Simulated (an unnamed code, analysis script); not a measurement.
## Free-standing triangular Os monolayer, spacing 2.603 Å: magnetic anisotropy by several levels

Wanted: the easy axis, the anisotropy energy and the orbital moments of a free-standing triangular Os monolayer, spacing 2.603 Å, with the cost of each level.

Main program and level: unnamed code; PBE, PAW set soft_1.

## Step 1: The structure

The cell holds 1 atom: 1 Os. Cell: a = 2.603 Å, b = 2.603 Å, c = 14.000 Å, α = 90.0°, β = 90.0°, γ = 120.0°. An idealised lattice of chosen spacing, in vacuum. Vacuum lies along c.

## Step 2: The collinear state

First a free collinear run, to see which state the typed moments lead to.

input.yaml

```yaml
crystal:
  lattice:
    - [2.603, 0.0, 0.0]
    - [-1.3015, 2.254264, 0.0]
    - [0.0, 0.0, 14.0]
  atoms:
    - { symbol: Os, position: [0.0, 0.0, 0.5], spin: 1.0 }
magnetization:
  spin_polarized: true
kpoints:
  mp_grid: { grid: [8, 8, 1] }
hamiltonian:
  xc: pbe
  pseudopotentials: { kind: paw, paw: { folder: soft_1 } }
scf:
  occupations: { method: fermi_dirac, width: 0.1 }
  max_iter: 120
  convergence: { dr2_threshold: 1.0e-08 }
  lower_state_search: "off"
output:
  write_density: true
  write_potential: true
  elf: true
  volumetric_format: npy
```

Run with:

```console
dft run input.yaml --threads 4 --pin off --max-ram 8192MiB --backend cpu --events-out ev --progress --plain --runs-dir out
```

Numbers of over 12 decimals in the logs are rounded to 6 here.

Log:

```text
Engine: dft, aarch64-unknown-linux-gnu
Pseudopotentials: kind: paw
Pseudopotential: Os, paw, valence charge 16, recommended cutoff 420 eV (normal), soft_1/Os.paw
Functional definition: PBE
  parameter kappa = 0.804
  parameter beta = 0.066725
  exchange = pbe_x(kappa = kappa, mu = beta*pi^2/3)
  correlation = pbe_c(beta = beta)
Crystal: 1 atoms, lattice volume = 82.150 Å³
Basis set: ecut = 420 eV, 1637 PW (Γ)
Bands: 13, of which v1, the nominal top of the filled ones, is band 8 counted from 1 (7 counted from 0)
Symmetry: 24 space group operations
Space group: P6/mmm (ITA 191), of the structure as read, at distance tolerance 4.3e-5 Å
Magnetic group: BNS 191.233 (UNI 1463), of the structure as read, at distance tolerance 4.3e-5 Å
k-points: 10 of 64
Non-local potential: Os, projectors of the file, l = 0: 3, l = 1: 2, l = 2: 2, l = 3: 1
PAW form: soft (Blöchl's): semilocal exchange-correlation on the pseudo side does not see the compensation charge
PAW one-centre angular grid: Os, 590 points (default); XC on 64 Gauss nodes
Initial density: superposition of atomic densities (neutral atoms: chi_scale 0, normalization atom)
Starting moments: Σ|m| = 1 μB on 1 of 1 site
Initial wavefunctions: pseudopotential atomic-orbital guess
Functional: x = pbe(κ = 0.804, μ = 0.219515), c = pbe(β = 0.066725)
iter 1 solved again at ethr=2.58e-3 eV; its pass at ethr=3.10e-3 eV (dr2=4.12e-1 eV) is discarded
SCF iter   1: F=—  HF=-11383.487884 eV  |F-HF|=—  |Δ(HF+E_count)|=         —  Δρ=1.96e-2 (↑1.96e-2 ↓1.40e-2)  dr2=4.25e-1  dr2_m=1.21e-1  M=0.836 μB ∫|m|=0.837 μB  β_m=0.30  ethr=2.58e-3  ⟨swp⟩=1.0  Hψ=2110  notcnv=0
preconditioner: auto → LDOS  [metal: Δε(μ)=0.141 eV  Ē_g=8.937 eV  σ=0.100 eV  W_gap=0.34  n_scr=8 (ndim 8)  ℏωp=11.6 eV  f_vac=0.674  D(μ)=2.58/eV (n_scr^D=10)]
spin=Collinear: LDOS preconditioning applied to the charge; magnetization (m = ρ↑ − ρ↓) channel mixes plain (no charge-response kernel on spin).
SCF iter   2: F=—  HF=-11383.417938 eV  |F-HF|=—  |Δ(HF+E_count)|=   6.99e-2  Δρ=1.38e-2 (↑1.38e-2 ↓9.70e-3)  dr2=1.47e-1  dr2_m=6.43e-2  M=0.855 μB ∫|m|=0.856 μB  β_m=0.30  ethr=2.58e-3  ⟨swp⟩=2.4  Hψ=324  notcnv=0
SCF iter   3: F=—  HF=-11383.397349 eV  |F-HF|=—  |Δ(HF+E_count)|=   2.06e-2  Δρ=8.67e-3 (↑8.67e-3 ↓7.52e-3)  dr2=1.75e-2  dr2_m=3.98e-2  M=0.817 μB ∫|m|=0.818 μB  β_m=0.30  ethr=9.16e-4  ⟨swp⟩=2.4  Hψ=519  notcnv=0
SCF iter   4: F=—  HF=-11383.411289 eV  |F-HF|=—  |Δ(HF+E_count)|=   1.39e-2  Δρ=5.56e-3 (↑5.50e-3 ↓5.56e-3)  dr2=4.01e-3  dr2_m=2.15e-2  M=0.829 μB ∫|m|=0.830 μB  β_m=1.00  ethr=1.09e-4  ⟨swp⟩=2.4  Hψ=453  notcnv=0
SCF iter   5: F=—  HF=-11383.428030 eV  |F-HF|=—  |Δ(HF+E_count)|=   1.67e-2  Δρ=1.93e-3 (↑1.12e-3 ↓1.93e-3)  dr2=1.16e-3  dr2_m=1.28e-3  M=0.841 μB ∫|m|=0.842 μB  β_m=1.00  ethr=2.51e-5  ⟨swp⟩=2.5  Hψ=536  notcnv=0
SCF iter   6: F=—  HF=-11383.430414 eV  |F-HF|=—  |Δ(HF+E_count)|=   2.38e-3  Δρ=6.01e-4 (↑6.01e-4 ↓4.51e-4)  dr2=1.48e-4  dr2_m=1.39e-4  M=0.846 μB ∫|m|=0.846 μB  β_m=1.00  ethr=7.24e-6  ⟨swp⟩=2.9  Hψ=559  notcnv=0
SCF iter   7: F=—  HF=-11383.430833 eV  |F-HF|=—  |Δ(HF+E_count)|=   4.19e-4  Δρ=4.48e-4 (↑2.30e-4 ↓4.48e-4)  dr2=1.70e-4  dr2_m=2.87e-5  M=0.852 μB ∫|m|=0.853 μB  β_m=1.00  ethr=9.23e-7  ⟨swp⟩=2.9  Hψ=553  notcnv=0
SCF iter   8: F=—  HF=-11383.430919 eV  |F-HF|=—  |Δ(HF+E_count)|=   8.62e-5  Δρ=7.39e-5 (↑6.52e-5 ↓7.39e-5)  dr2=5.27e-6  dr2_m=1.27e-6  M=0.852 μB ∫|m|=0.853 μB  β_m=1.00  ethr=9.23e-7  ⟨swp⟩=1.9  Hψ=343  notcnv=0
SCF iter   9: F=—  HF=-11383.430992 eV  |F-HF|=—  |Δ(HF+E_count)|=   7.30e-5  Δρ=6.13e-5 (↑3.47e-5 ↓6.13e-5)  dr2=7.57e-6  dr2_m=1.91e-7  M=0.852 μB ∫|m|=0.853 μB  β_m=0.30  ethr=3.29e-8  ⟨swp⟩=2.6  Hψ=434  notcnv=0
Mixer restart at iter 9: flushing history
spin-set hold released at iteration 9 (site moments contracting): the magnetisation degrees of freedom join the quasi-Newton model from the next iteration; the mixer history was flushed
SCF iter  10: F=—  HF=-11383.431019 eV  |F-HF|=—  |Δ(HF+E_count)|=   2.65e-5  Δρ=4.70e-5 (↑2.27e-5 ↓4.70e-5)  dr2=2.74e-6  dr2_m=4.37e-7  M=0.851 μB ∫|m|=0.852 μB  β_m=0.65  ethr=3.29e-8  ⟨swp⟩=1.3  Hψ=292  notcnv=0  defer=1
SCF iter  11: F=—  HF=-11383.431050 eV  |F-HF|=—  |Δ(HF+E_count)|=   3.06e-5  Δρ=4.00e-5 (↑4.00e-5 ↓3.91e-5)  dr2=3.98e-8  dr2_m=1.15e-6  M=0.848 μB ∫|m|=0.849 μB  β_m=0.82  ethr=1.71e-8  ⟨swp⟩=2.0  Hψ=422  notcnv=0  defer=1
SCF iter  12: F=—  HF=-11383.431051 eV  |F-HF|=—  |Δ(HF+E_count)|=   1.45e-6  Δρ=2.94e-5 (↑2.82e-5 ↓2.94e-5)  dr2=2.11e-7  dr2_m=5.70e-7  M=0.847 μB ∫|m|=0.848 μB  β_m=0.91  ethr=6.25e-11  ⟨swp⟩=7.2  Hψ=1186  notcnv=0
SCF iter  13: F=—  HF=-11383.431052 eV  |F-HF|=—  |Δ(HF+E_count)|=   7.06e-7  Δρ=7.64e-6 (↑7.64e-6 ↓4.07e-6)  dr2=5.64e-8  dr2_m=1.23e-8  M=0.845 μB ∫|m|=0.846 μB  β_m=0.87  ethr=2.49e-10  ⟨swp⟩=3.0  Hψ=504  notcnv=0
iter 14 did not close the SCF: its close was put off for a magnetic moment that had not settled (scf_convergence_deferred on its scf_iter line)
SCF iter  14: F=-11383.431052 eV  HF=-11383.431052 eV  |F-HF|=2.24e-8  |Δ(HF+E_count)|=   5.01e-8  Δρ=1.65e-6 (↑1.60e-6 ↓1.65e-6)  dr2=5.14e-9  dr2_m=9.61e-10  M=0.844 μB ∫|m|=0.845 μB  β_m=0.94  ethr=6.25e-11  ⟨swp⟩=2.8  Hψ=1043  notcnv=0
SCF iter  15: F=-11383.431052 eV  HF=-11383.431052 eV  |F-HF|=4.22e-10  |Δ(HF+E_count)|=   2.42e-8  Δρ=7.48e-7 (↑7.48e-7 ↓5.21e-7)  dr2=1.36e-9  dr2_m=1.19e-10  M=0.844 μB ∫|m|=0.845 μB  ethr=3.21e-11  ⟨swp⟩=2.3  Hψ=1031  notcnv=0
SCF 1 converged in 15 iterations: F = -11383.431052 eV  dr2 = 1.36e-9
  greatest PAW one-centre occupation: 1.000 electrons in one spin orbital (limit 2), on the Os atom at site 0 (counted from 0), in its partial waves of l = 0
WARN: The output density's exchange-correlation potential varies sharply where the density is thin. Do not read a vacuum level from v_tot or v_xc, or from such a field of the output density. On a cell that repeats whose density bears no net charge and no dipole along the vacuum's axis use v_es (v_loc + v_h of the components); under efield.dipole_correction with no amplitude use v_es + v_field, which holds any externa [...]
SCF converged after 15 iterations
Magnetization: 0.8444 μB (8.4222 up, 7.5778 down)
Absolute magnetization: 0.8453 μB (∫|ρ↑−ρ↓|, with the PAW one-centre terms)
Spin contamination: 0.0108 ħ² per cell (⟨S²⟩ above its minimum at these occupations)
Per-site moments (μB) at R_I (Å): [(0.648655, 1.073737)]
Free energy (F): -11383.431052 eV
Harris-Foulkes:  -11383.431052 eV  (|F-HF|=4.22e-10)
Internal energy: -11383.352882 eV  (E = F + TS)
E sigma→0 (E₀):  -11383.391967 eV
Entropy (-TS):   -0.078170 eV (-78.170 meV/atom)
Fermi energy:    -0.446265 eV
--- Per-component energies (eV) ---
  E_band       = -474.599131
  E_kinetic    = 486.606484
  E_local      = -8156.315825  (includes V_loc(G=0)·N_el)
  E_nonlocal   = 198.426711
  E_hartree    = 3744.008571
  E_xc         = -230.383296
  E_vxc        = -241.466756  (∫ρ·V_xc dr)
  E_paw        = -9047.323777  (= ΣΔE_a)
  E_vpaw       = -249.870354  (= ΣTr[D̂ρ^β])
  E_aug_tail   = 0.000468  (compensation charges beyond the density's cutoff)
  E_ewald      = 1621.627780
  E_smearing   = -0.078170  (= −TS)
  E_closure    = -0.000000  (closes the sum)
  Σ components = -11383.431052   (vs F -11383.431052, Δ=0.00e0)
--- Band table (eV; the first three rows and the last of 20) ---
  k-point 0 ↑: bands = [... 4 lower, -8.6140, -3.3000, -2.7997, -2.7997, 0.1874, 0.9906, 0.9906, 4.9947, ... 1 higher]
  k-point 1 ↑: bands = [... 4 lower, -7.8183, -3.2862, -3.0171, -2.1575, -1.2955, 0.8076, 2.3145, 5.4361, ... 1 higher]
  k-point 2 ↑: bands = [... 4 lower, -6.4430, -3.2815, -2.9681, -2.2757, -0.3817, 0.3901, 4.0194, 6.7513, ... 1 higher]
  k-point 9 ↓: bands = [... 4 lower, -4.1353, -3.2683, -1.8352, -1.7980, 0.2367, 7.9894, 8.2768, 10.1851, ... 1 higher]
```

It took 1 s on 4 threads of Arm Neoverse V1, shared host; peak memory 0.28 GiB.

Spin moment in the atom's sphere by atom:

```csv
atom,spin moment in the atom's sphere (μB)
Os1,0.649
```

The run ends ferromagnetic, with a net moment of 0.844 μB a cell. With one Os atom carrying the moment, parallel order of its images is forced by the cell, not found.

Spin density in the ca plane at fractional y = 0.000, with atoms of Os within 0.2 Å of it.

Values in e/Å³, 5 rows by 16 columns, each cell a mean:
```
0.00 0.00 0.00 0.00 0.00 0.00 0.05 0.19 0.19 0.09 0.00 0.00 0.00 0.00 0.00 0.00
0.00 0.00 0.00 0.00 0.00 0.00 0.01 0.04 0.06 0.02 0.00 0.00 0.00 0.00 0.00 0.00
0.00 0.00 0.00 0.00 0.00 0.00 0.00 0.02 0.02 0.01 0.00 0.00 0.00 0.00 0.00 0.00
0.00 0.00 0.00 0.00 0.00 0.00 0.02 0.08 0.10 0.04 0.00 0.00 0.00 0.00 0.00 0.00
0.00 0.00 0.00 0.00 0.00 0.00 0.06 0.26 0.24 0.12 0.01 0.00 0.00 0.00 0.00 0.00
```
Columns run along c (14.0 Å), rows up along a (2.6 Å). Atoms in or near the plane, at fractional coordinates: Os at (0.50, 0.00).

Valence density in the ca plane at fractional y = 0.000, with atoms of Os within 0.2 Å of it. It is the smooth field of the valence electrons, not physical close to the nuclei.

Values in e/Å³, 5 rows by 16 columns, each cell a mean:
```
0.0 0.0 0.0 0.0 0.0 0.0 0.2 3.7 5.1 0.4 0.0 0.0 0.0 0.0 0.0 0.0
0.0 0.0 0.0 0.0 0.0 0.0 0.1 0.9 1.2 0.2 0.0 0.0 0.0 0.0 0.0 0.0
0.0 0.0 0.0 0.0 0.0 0.0 0.1 0.4 0.5 0.1 0.0 0.0 0.0 0.0 0.0 0.0
0.0 0.0 0.0 0.0 0.0 0.0 0.1 1.7 2.3 0.2 0.0 0.0 0.0 0.0 0.0 0.0
0.0 0.0 0.0 0.0 0.0 0.0 0.2 4.6 6.2 0.5 0.0 0.0 0.0 0.0 0.0 0.0
```
Columns run along c (14.0 Å), rows up along a (2.6 Å). Atoms in or near the plane, at fractional coordinates: Os at (0.50, 0.00).

ELF in the ca plane at fractional y = 0.000, with atoms of Os within 0.2 Å of it. It is the smooth field of the valence electrons, not physical close to the nuclei.

Ten even steps from '0' (0.00) to '9' (0.62), each cell a mean:
```
0000000000000135679989865420000000000000
0000000000000124556897554310000000000000
0000000000000013444565444210000000000000
0000000000000012455555553210000000000000
0000000000000013454555553210000000000000
0000000000000123445786444310000000000000
0000000000000124568999755320000000000000
0000000000000135689879976421000000000000
```
Columns run along c (14.0 Å), rows up along a (2.6 Å). Atoms in or near the plane, at fractional coordinates: Os at (0.50, 0.00).

## Step 3: Denser mesh

Levels at the Fermi energy are partly filled, so moments and energy differences can hang on the k-mesh, and the state is solved again on a denser one.

input.yaml, the sections that differ from step 2:

```yaml
crystal:
  lattice:
    - [2.603, 0.0, 0.0]
    - [-1.3015, 2.254264, 0.0]
    - [0.0, 0.0, 14.0]
  atoms:
    - { symbol: Os, position: [0.0, 0.0, 0.5], spin: 0.65 }
kpoints:
  mp_grid: { grid: [24, 24, 1] }
basis:
  ecutwfc: 420.0
checkpoint:
  read: start
  write: ck
  compress: false
  write_wavefunctions: false
  write_every: 100000
# magnetization, hamiltonian, scf: as in step 2
# output: removed
```

Log:

```text
[...]
SCF converged after 8 iterations
Magnetization: 0.6438 μB (8.3219 up, 7.6781 down)
Absolute magnetization: 0.6448 μB (∫|ρ↑−ρ↓|, with the PAW one-centre terms)
[...]
Per-site moments (μB) at R_I (Å): [(0.482749, 1.073737)]
Free energy (F): -11383.529991 eV
[...]
Internal energy: -11383.480062 eV  (E = F + TS)
E sigma→0 (E₀):  -11383.505026 eV
Entropy (-TS):   -0.049930 eV (-49.930 meV/atom)
Fermi energy:    -0.479616 eV
[...]
```

The job ended after 1.8 s (4 threads; peak memory 0.36 GiB; 6.2 s of CPU time).

Spin moment in the atom's sphere by atom:

```csv
atom,spin moment in the atom's sphere (μB)
Os1,0.483
```

The run ends ferromagnetic, with a net moment of 0.644 μB a cell, against 0.844 μB on the first mesh.

The folder named start holds the saved collinear state.

## Step 4: Moments along the normal, mesh 16×16×1

Spin–orbit coupling ties the moments to the lattice. One self-consistent run is made for each direction, alike in all else, and the energies are subtracted.

input.yaml, the sections that differ from step 3:

```yaml
crystal:
  lattice:
    - [2.603, 0.0, 0.0]
    - [-1.3015, 2.254264, 0.0]
    - [0.0, 0.0, 14.0]
  atoms:
    - { symbol: Os, position: [0.0, 0.0, 0.5], spin: 0.48, spin_axis: [0.0, 0.0, 1.0] }
kpoints:
  mp_grid: { grid: [16, 16, 1] }
hamiltonian:
  xc: pbe
  pseudopotentials: { kind: paw_fr, paw: { folder: soft_1 } }
magnetization:
  noncollinear: true
  spin_orbit: true
output:
  hubbard: { sites: [{ species: Os, l: d }] }
  write_density: true
  write_potential: true
  elf: true
  volumetric_format: npy
# scf, basis: as in step 3
# checkpoint: removed
```

Run with:

```console
dft run input.yaml --threads 1 --pin off --max-ram 2048MiB --backend cpu --events-out ev --progress --plain --runs-dir out
```

Log:

```text
[...]
Crystal: 1 atoms, lattice volume = 82.150 Å³
Basis set: ecut = 420 eV, 1637 PW (Γ)
Bands: 24, of which v1, the nominal top of the filled ones, is band 16 counted from 1 (15 counted from 0)
Symmetry: 12 space group operations + 12 with time reversal
[...]
k-points: 30 of 256 (time reversal used)
Projection manifold: j_resolved (fully-relativistic pseudo-atomic orbitals)
[...]
Starting moments: Σ|m| = 0.48 μB on 1 of 1 site
[...]
SCF iter   1: F=—  HF=-11413.085157 eV  |F-HF|=—  |Δ(HF+E_count)|=         —  Δρ=2.35e-2  dr2=4.99e-1  dr2_m=4.48e-2  ethr=3.10e-3  |M|=2.72e-1 ∫|m|=2.73e-1 μB  |m|>n=1.4e-1 m-floor=1.4e-1 τ_xc=5.4e-16 mc-row=1.4e-1  β_m=0.30  ⟨swp⟩=10.1  Hψ=4852  notcnv=0  defer=19
[...]
SCF iter  17: F=—  HF=-11412.946162 eV  |F-HF|=—  |Δ(HF+E_count)|=   2.73e-4  Δρ=6.79e-4  dr2=3.81e-5  dr2_m=2.08e-4  ethr=1.05e-9  |M|=4.59e-1 ∫|m|=4.85e-1 μB  |m|>n=8.4e-2 m-floor=8.4e-2 τ_xc=8.9e-3 mc-row=8.4e-2 uncertified=156  β_m=0.30  ⟨swp⟩=5.4  Hψ=2340  notcnv=0  defer=31
[...]
spin-set hold released at iteration 17 (site moments' squared step at or under half its running peak, from the soft ceiling on): the magnetisation degrees of freedom join the quasi-Newton model from the next iteration; the mixer history was flushed
SCF iter  18: F=—  HF=-11412.946315 eV  |F-HF|=—  |Δ(HF+E_count)|=   1.53e-4  Δρ=6.94e-4  dr2=9.19e-6  dr2_m=1.79e-4  ethr=1.05e-9  |M|=4.64e-1 ∫|m|=4.90e-1 μB  |m|>n=8.0e-2 m-floor=8.1e-2 τ_xc=9.3e-3 mc-row=8.1e-2 uncertified=106  β_m=0.51  ⟨swp⟩=4.7  Hψ=2012  notcnv=0  defer=31
[...]
SCF iter  25: F=-11412.947153 eV  HF=-11412.947153 eV  |F-HF|=1.18e-10  |Δ(HF+E_count)|=  6.91e-10  Δρ=7.94e-7  dr2=2.94e-11  dr2_m=1.36e-10  ethr=3.85e-12  |M|=5.46e-1 ∫|m|=5.78e-1 μB  |m|>n=5.7e-2 m-floor=5.7e-2 τ_xc=1.5e-2 mc-row=5.7e-2  ⟨swp⟩=1.1  Hψ=2361  notcnv=0
SCF 1 converged in 25 iterations: F = -11412.947153 eV  dr2 = 2.94e-11
[...]
SCF converged after 25 iterations
Magnetization: |M| = 0.5463 μB,  M = (+0.0000, -0.0000, +0.5463) μB
Absolute magnetization: 0.5800 μB (∫|m|, with the PAW one-centre terms)
  site 0: m = (-0.0000, +0.0000, +0.4168) μB, |m| = 0.4168 μB  (R = 1.07 Å)
Free energy (F): -11412.947153 eV
[...]
Internal energy: -11412.899435 eV  (E = F + TS)
E sigma→0 (E₀):  -11412.923294 eV
Entropy (-TS):   -0.047718 eV (-47.718 meV/atom)
Fermi energy:    -0.467150 eV
[...]
--- Band table (eV; the first three rows and the last of 30) ---
  k-point 0: bands = [... 12 lower, -2.8917, -2.6180, -2.1423, -1.9674, 0.2012, 0.4226, 0.9422, 1.2447, ... 4 higher]
  k-point 1: bands = [... 12 lower, -2.9075, -2.5528, -2.1077, -1.9333, -0.3252, -0.0898, 1.0934, 1.4023, ... 4 higher]
  k-point 2: bands = [... 12 lower, -2.9458, -2.3799, -1.8043, -1.6306, -1.1251, -0.9198, 1.0217, 1.3400, ... 4 higher]
  k-point 29: bands = [... 12 lower, -2.7833, -2.7611, -2.3105, -2.1255, -0.5611, 0.2703, 7.5382, 7.7605, ... 4 higher]
--- Occupation matrices: 1 shell (Löwdin-built; ε = 2.00e-2, provisional) ---
  Os0 d_5D: site group D6h (6/mmm)
  Os0 d_5D spinor Tr n = 6.7449  λ = 0.415 0.559 0.600 0.639 0.641 0.660 0.736 0.745 0.826 0.925  [z2 0.64 E1/2g(1.00) | xz 0.47 E3/2g(1.00) | xz 0.45 E1/2g(1.00) | 3× x2-y2 0.36 E5/2g(0.67) | 2× x2-y2 0.44 E3/2g(1.00) | z2 0.36 E1/2g(1.00) | z2 0.91 E1/2g(1.00)]
  Tr n, λ and their labels are of the run-group-symmetrised matrices; stabiliser: 24 of 48 elements of G0×{1,Θ} (closed), max defect 4.6e-15 at τ = 4.2e-3
```

It took 53 s on 1 thread; peak memory 0.46 GiB.

It ends ferromagnetic, with 0.417 μB on the largest site. The orbital moment of Os no. 1 has a size of 0.046 μB.

Orbital moment of the d or f shell by atom:

```csv
atom,x (μB),y (μB),z (μB),size
Os1,0.0000,0.0000,0.0464,0.0464
```

## Step 5: Moments in plane, along a, mesh 16×16×1

input.yaml, the sections that differ from step 4:

```yaml
crystal:
  lattice:
    - [2.603, 0.0, 0.0]
    - [-1.3015, 2.254264, 0.0]
    - [0.0, 0.0, 14.0]
  atoms:
    - { symbol: Os, position: [0.0, 0.0, 0.5], spin: 0.48, spin_axis: [1.0, 0.0, 0.0] }
output:
  hubbard: { sites: [{ species: Os, l: d }] }
# kpoints, hamiltonian, scf, basis, magnetization: as in step 4
```

Log:

```text
[...]
Crystal: 1 atoms, lattice volume = 82.150 Å³
Basis set: ecut = 420 eV, 1637 PW (Γ)
Bands: 24, of which v1, the nominal top of the filled ones, is band 16 counted from 1 (15 counted from 0)
Symmetry: 4 space group operations + 4 with time reversal
[...]
k-points: 73 of 256
Projection manifold: j_resolved (fully-relativistic pseudo-atomic orbitals)
[...]
k-point 72: bands = [... 12 lower, -2.9661, -2.8980, -1.4196, -1.2540, -0.6295, -0.1971, 5.4559, 5.5525, ... 4 higher]
--- Occupation matrices: 1 shell (Löwdin-built; ε = 2.00e-2, provisional) ---
  Os0 d_5D: site group D6h (6/mmm)
  Os0 d_5D spinor Tr n = 6.7416  λ = 0.460 0.585 0.597 0.601 0.651 0.651 0.740 0.740 0.824 0.894  [z2 0.53 E1/2g(1.00) | 3× yz 0.45 E3/2g(0.66) | 2× xy 0.50 E5/2g(1.00) | 2× x2-y2 0.46 E3/2g(1.00) | z2 0.46 E1/2g(0.99) | z2 0.80 E1/2g(1.00)]
[...]
[key lines of the parts left out:]
SCF converged after 21 iterations
Magnetization: |M| = 0.2885 μB,  M = (+0.2885, -0.0000, +0.0000) μB
Free energy (F): -11412.940326 eV
Fermi energy:    -0.465176 eV
```

Wall time 96 s (1 thread); peak memory 0.55 GiB.

It ends ferromagnetic, with 0.217 μB on the largest site. The orbital moment of Os no. 1 has a size of 0.094 μB.

Between step 4 and this run (direction in plane, along a) the value for the largest orbital moment of the d or f shell moves from 0.0464 μB to 0.0944 μB (+103 %).

## Step 6: Moments in plane, across a, mesh 16×16×1

Changes to input.yaml since step 5:

```diff
@@ -6,3 +6,3 @@
   atoms:
-    - { symbol: Os, position: [0.0, 0.0, 0.5], spin: 0.48, spin_axis: [1.0, 0.0, 0.0] }
+    - { symbol: Os, position: [0.0, 0.0, 0.5], spin: 0.48, spin_axis: [0.0, 1.0, 0.0] }
 kpoints:
```

Log:

```text
[...]
Crystal: 1 atoms, lattice volume = 82.150 Å³
Basis set: ecut = 420 eV, 1637 PW (Γ)
Bands: 24, of which v1, the nominal top of the filled ones, is band 16 counted from 1 (15 counted from 0)
Symmetry: 4 space group operations + 4 with time reversal
[...]
k-points: 73 of 256
Projection manifold: j_resolved (fully-relativistic pseudo-atomic orbitals)
[...]
k-point 72: bands = [... 12 lower, -2.9639, -2.9004, -1.4028, -1.2713, -0.6369, -0.1882, 5.4537, 5.5550, ... 4 higher]
--- Occupation matrices: 1 shell (Löwdin-built; ε = 2.00e-2, provisional) ---
  Os0 d_5D: site group D6h (6/mmm)
  Os0 d_5D spinor Tr n = 6.7416  λ = 0.460 0.585 0.597 0.601 0.651 0.651 0.740 0.740 0.824 0.894  [z2 0.53 E1/2g(1.00) | 3× xz 0.45 E3/2g(0.66) | 2× x2-y2 0.50 E5/2g(1.00) | 2× xy 0.46 E3/2g(1.00) | z2 0.46 E1/2g(0.99) | z2 0.80 E1/2g(1.00)]
[...]
[key lines of the parts left out:]
SCF converged after 21 iterations
Magnetization: |M| = 0.2887 μB,  M = (-0.0000, +0.2887, -0.0000) μB
Free energy (F): -11412.940328 eV
Fermi energy:    -0.465169 eV
```

Wall time 97 s (1 thread); peak memory 0.55 GiB.

It ends ferromagnetic, with 0.217 μB on the largest site. The orbital moment of Os no. 1 has a size of 0.094 μB.

Between step 4 and this run (direction in plane, across a) the value for the largest orbital moment of the d or f shell moves from 0.0464 μB to 0.0944 μB (+103 %).

(Continued in part 2 of 2.)

[Logs and program files are shortened in this print: banners, set-up blocks, solver, clock and traceback lines can be left out without a mark of their own.]

[Logs are printed without paths, hosts, clocks, repeated set-up lines and the standing remarks that a program may print on its own settings, such as how far it seeks lower states.]

[Hosts, paths, dates, database ids (printed as entryN), source tags and the programs' standing remarks are cut or masked in the printed files.]
